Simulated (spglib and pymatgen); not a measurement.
## CsLi₂I₃ structure problem

The cell below is in an arbitrary setting: basis, origin, orientation and order of atoms are not standard.

```
CsLi2I3
1.0
    7.36795    -8.84288    -5.17011
   -3.55566     0.21533    -5.43548
   -2.07268    10.46656     1.77049
Cs I Li
2 6 4
Direct
  0.06918   0.34091   0.29536
  0.56918   0.84091   0.79536
  0.06918   0.84091   0.08870
  0.06918   0.34091   0.79536
  0.56918   0.34091   0.58870
  0.06918   0.84091   0.50202
  0.56918   0.34091   0.00202
  0.56918   0.84091   0.29536
  0.81918   0.59091   0.68867
  0.31918   0.59091   0.90205
  0.81918   0.09091   0.40205
  0.31918   0.09091   0.18867
```

Q: Find the space group, the conventional cell and the occupied Wyckoff positions.

A: Tetragonal, point group -42m, Pearson symbol tP6; the primitive cell holds 6 atoms. Sites, in one of the equivalent choices of origin:

Space group P-4m2 (No. 115); a = b = 4.595 Å, c = 10.816 Å, α = β = γ = 90.00°

```
atom  site  symmetry       x       y       z
----  ----  --------  ------  ------  ------
Cs      1c      -4m2  0.5000  0.5000  0.5000
Li      2g      2mm.  0.5000  0.0000  0.1433
I       2e      2mm.  0.0000  0.0000  0.2933
I       1b      -4m2  0.5000  0.5000  0.0000
```

Structure: Materials Project mp-569055, relaxed with DFT. Analysis: spglib and pymatgen, 0.01 Å.
